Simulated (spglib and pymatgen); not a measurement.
```
NaTi2BiO6
1.0
    2.75691     1.59170     4.61336
   -2.75691     1.59170     4.61336
    0.00000    -3.18341     4.61336
Na Ti Bi O
1 2 1 6
Cartesian
  0.00000   0.00000   3.76810
  0.00000   0.00000   0.24359
  0.00000   0.00000   7.09627
  0.00000   0.00000  10.89252
 -1.55258   0.49056   5.74977
  0.35145  -1.58986   5.74977
  1.20113   1.09929   5.74977
 -1.25635  -1.09960   7.98037
  1.58045  -0.53823   7.98037
 -0.32410   1.63783   7.98037
```

Compute the reciprocal basis b1, b2, b3 (a_i·b_j = 2π δ_ij).

rows in 1/Å:
```
 1.1395   0.6579   0.4540
-1.1395   0.6579   0.4540
 0.0000  -1.3158   0.4540
```

Zone volume 2.042 Å⁻³.

Reduce the Γ-centred 5×5×5 Monkhorst–Pack mesh by symmetry and time reversal: how many points are left?

23 of 125.

Give a standard band path and its points in this reciprocal basis.

Several could match; the one computed here: the path of Hinuma et al. (seekpath, lattice type hR1): Γ–T, T–H_2, H_0–L, L–Γ, Γ–S_0, S_2–F, F–Γ.

```json
[
 {"point": "Γ", "k1": "0.0000", "k2": "0.0000", "k3": "0.0000"},
 {"point": "T", "k1": "0.5000", "k2": "0.5000", "k3": "0.5000"},
 {"point": "H_2", "k1": "0.7540", "k2": "0.2460", "k3": "0.5000"},
 {"point": "H_0", "k1": "0.5000", "k2": "-0.2460", "k3": "0.2460"},
 {"point": "L", "k1": "0.5000", "k2": "0.0000", "k3": "0.0000"},
 {"point": "S_0", "k1": "0.3730", "k2": "-0.3730", "k3": "0.0000"},
 {"point": "S_2", "k1": "0.6270", "k2": "0.0000", "k3": "0.3730"},
 {"point": "F", "k1": "0.5000", "k2": "0.0000", "k3": "0.5000"}
]
```

Coordinates from mp-39681 of the Materials Project (computed, not measured). Analysis: spglib and pymatgen, 0.01 Å.
